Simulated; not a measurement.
The lowest singlet and triplet of C2H2 (SMILES [C]=C); geometries from B3LYP-D3(BJ)/def2-TZVP, each state relaxed from the structure named, with no frequency check.
Singlet (charge 0, multiplicity 1):
```xyz
4

C      0.81633    -0.00915    -0.00005
C     -0.47443     0.00532     0.00003
H     -1.01517     0.94869    -0.00061
H     -1.03619    -0.92569     0.00075
```

A positive gap puts the triplet lower; no zero-point energy. R- takes a restricted singlet. U- takes an unrestricted singlet (broken symmetry where lower, unprojected). The triplet is unrestricted in single-reference levels.

Frozen-core correlation.

Programs: an electronic-structure code (Gaussian basis) for Hartree–Fock, density functionals and correlated methods. Values without a source in brackets are computed.

Question: One of these levels gives -155.8 kJ/mol for the gap E(singlet) − E(triplet), vertical, at the singlet's geometry. Name it.
A) U-PBE/def2-TZVPP
B) R-SCS-MP2/cc-pVQZ
C) R-r2SCAN/def2-TZVPP
D) R-wB97M-V/def2-TZVPP

Answer: C, R-r2SCAN/def2-TZVPP. The others give -184.3 (U-PBE/def2-TZVPP), -220.4 (R-wB97M-V/def2-TZVPP), -246.3 (R-SCS-MP2/cc-pVQZ)

Doubts at one or more of the structures used: a restricted determinant that unrestricted orbitals would lower (R-SCS-MP2/cc-pVQZ); a spin-contaminated determinant (R-SCS-MP2/cc-pVQZ).

The program is a code for electronic structure.
